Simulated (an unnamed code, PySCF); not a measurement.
Molecule: C$_{2}$H$_{2}$ (charge 0, singlet). 
Geometry from a B3LYP-D3(BJ)/def2-TZVP (unnamed code) optimisation:
```
C
C 1 1.2909
H 1 1.0874 2 120.46
H 1 1.0874 3 119.08 2 -180.00
```
Charge 0, spin multiplicity 1.

Dipole moments at this geometry, in debye (magnitudes).

```csv
level,program,dipole (D)
TPSS/def2-TZVPD,PySCF,2.54
BHLYP/def2-TZVPD,unnamed code,2.45
r2SCANh/def2-TZVPD,unnamed code,2.56
r2SCAN0/def2-TZVPD,unnamed code,2.53
PW6B95/def2-TZVPD,PySCF,2.47
HSE06/def2-TZVPD,unnamed code,2.52
CAM-B3LYP/def2-TZVPD,unnamed code,2.52
wB97X-V/def2-TZVPD,unnamed code,2.50
CCSD(T)/aug-cc-pVDZ,unnamed code,2.41
```
